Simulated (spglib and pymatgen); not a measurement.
**Rb₂LiTbCl₆: a form to analyse**

```
Rb2LiTbCl6
1.0
    0.00000     5.25120     5.25120
    5.25120     0.00000     5.25120
    5.25120     5.25120     0.00000
Rb Li Tb Cl
2 1 1 6
Direct
  0.75000   0.75000   0.75000
  0.25000   0.25000   0.25000
  0.50000   0.50000   0.50000
  0.00000   0.00000   0.00000
  0.74793   0.25207   0.25207
  0.25207   0.74793   0.74793
  0.25207   0.74793   0.25207
  0.74793   0.25207   0.74793
  0.25207   0.25207   0.74793
  0.74793   0.74793   0.25207
```

**Question.** Compute the reciprocal basis b1, b2, b3 (a_i·b_j = 2π δ_ij).

**Answer.** rows in 1/Å:
```
-0.5983   0.5983   0.5983
 0.5983  -0.5983   0.5983
 0.5983   0.5983  -0.5983
```

Zone volume 0.8565 Å⁻³.

**Question.** Reduce the Γ-centred 4×4×4 Monkhorst–Pack mesh by symmetry and time reversal: how many points are left?

**Answer.** 8 of 64.

Coordinates from mp-1113974 of the Materials Project (computed, not measured). Worked out with spglib and pymatgen to 0.01 Å.
